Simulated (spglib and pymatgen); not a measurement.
Yb2Te5O13: triclinic, a = 7.1498 Å, b = 8.8599 Å, c = 10.3464 Å, α = 90.88°, β = 91.51°, γ = 104.33°.

**Question.** Give the spacings of the planes (203) and (3 -1 0) and the angle between them.

**Answer.** d(203) = 2.405 Å, d(3 -1 0) = 2.382 Å, angle between normals 46.6°; both lie in the zone [3 9 -2].

**Question.** Give the spacings of the planes (3 0 -1) and (-1 0 1) and the angle between them.

**Answer.** d(3 0 -1) = 2.268 Å, d(-1 0 1) = 5.838 Å, angle between normals 158.3°; both lie in the zone [0 -1 0].

**Question.** Give the spacings of the planes (2 3 -2) and (3 0 -1) and the angle between them.

**Answer.** d(2 3 -2) = 1.868 Å, d(3 0 -1) = 2.268 Å, angle between normals 41.4°; both lie in the zone [-3 -4 -9].

Coordinates from mp-683904 of the Materials Project (computed, not measured). (spglib and pymatgen; tolerance 0.01 Å.)
